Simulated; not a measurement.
**Several settings converged on YN (I4mm, 2 atoms in the cell)**

```xyz
2
Lattice="0.0000 2.4278 2.4278 2.4278 0.0000 2.4278 2.4278 2.4278 0.0000" Properties=species:S:1:pos:R:3 pbc="T T T"
Y      0.0000     0.0000     0.0500
N      2.4278     2.4278     2.4278
```

Base method: PBE (plane waves, PAW).

Base settings: basis.ecutwfc = 420 eV; kpoints.mp_grid.grid = 9 9 9; hamiltonian.xc = pbe; hamiltonian.pseudopotentials = {kind: paw} (the program's default PAW files); scf.occupations.method = fermi_dirac; scf.occupations.width = 0.01 eV.

The count of work is k-points × plane waves × bands × iterations; it is no time. 

**The cutoff for other potential files**

Level: DFT, PBE, plane waves, norm-conserving files (source: dft).

In this ladder: hamiltonian.pseudopotentials = {kind: nc, source: dft}.

The second cell is the first with its lattice scaled by 0.98.

The mesh stays at the base's, so the ladder's end is converged at best in this setting alone.

The first pressure column holds the program's estimate of the finite-basis (Pulay) stress, which hides part of the cutoff error; the other is without it.

```tsv
basis.ecutwfc	free energy less the last step's (meV/atom)	energy of the compressed cell less the first (meV/atom)	pressure (GPa)	pressure without the Pulay estimate (GPa)	largest difference of a force vector from the last step's (eV/Å)	count of work / last
560 eV	1584.88	64.77	7.71	-45.04	0.037	0.11
680 eV	566.17	63.31	6.38	-20.17	0.024	0.18
870 eV	78.43	60.49	5.62	-0.62	0.001	0.21
1055 eV	5.79	59.42	5.42	4.69	0.000	0.28
1240 eV	0.83	59.45	5.42	5.40	0.000	0.34
1490 eV	0.45	59.45	5.42	5.40	0.000	0.47
1860 eV	0.24	59.45	5.42	5.41	0.000	0.65
2480 eV	0.00	59.45	5.42	5.42	0.000	1.0
```

Coarsest basis.ecutwfc that holds the forces within 0.005 eV/Å of the last step, with all finer ones: 870 eV, at 0.21 of the last step's count of work; the step before is off by 0.024 eV/Å.

Coarsest basis.ecutwfc that holds the energy of the compressed cell less the first within 2 meV/atom of the last step, with all finer ones: 870 eV, at 0.21 of the last step's count of work; the step before is off by 3.9 meV/atom.

Coarsest basis.ecutwfc that holds the free energy within 5 meV/atom of the last step, with all finer ones: 1240 eV, at 0.34 of the last step's count of work; the step before is off by 5.8 meV/atom.

The energy difference between the two cells stays within 1 meV/atom of the last step's from 1055 eV on, the total only from 1240 eV on: much of the error is common to both cells and cancels.

At the lowest cutoff the pressure without the Pulay estimate lies 50.5 GPa under the last step's, the usual sign of Pulay stress in an incomplete plane-wave basis.

**The relaxed cell against the cutoff**

On YN (Fm-3m, 2 atoms in the cell): atoms on their sites.

In this ladder: relax = cell and atoms.

The mesh stays at the base's, so the ladder's end is converged at best in this setting alone.

```csv
basis.ecutwfc,relaxed volume (Å³/atom),relaxation steps
210 eV,15.000,20
250 eV,14.951,11
295 eV,14.759,10
355 eV,14.761,7
420 eV,14.761,6
505 eV,14.761,5
630 eV,14.761,5
840 eV,14.761,5
```

Coarsest basis.ecutwfc that holds the relaxed volume within 0.074 Å³/atom of the last step, with all finer ones: 295 eV; the step before is off by 0.19 Å³/atom.

At the lowest cutoff the cell relaxes to a volume 1.6 % larger than at the highest. The program relaxes on a stress corrected for the finite basis.

On the base run: the starting cell has typed, rounded lattice constants, without a prior relaxation at this level. Its lattice was rescaled by up to half a per cent. One atom was moved a little off its site on purpose.

Keys are those of the program.
